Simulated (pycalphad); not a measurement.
# Phase fractions of Ta-35.9Ti (at.%)

CALPHAD calculation (pycalphad, COST 507 light-alloy database (1999)), 1 atm. The data set is of 1999 and partly superseded. Phase fractions are per mole of atoms. Kinetics are ignored, which matters at the lower temperatures.

```csv
T (K),LIQUID,BCC_A2,HCP_A3
2750,1.000,-,-
2600,0.464,0.536,-
2450,-,1.000,-
800,-,…,…
650,-,…,…
500,-,0.674,0.326
```

**Question.** Complete the blanks.

**Answer.** 
- 800, BCC_A2: 0.935
- 800, HCP_A3: 0.065
- 650, BCC_A2: 0.744
- 650, HCP_A3: 0.256

BCC_A2 is bcc; HCP_A3 is hcp.
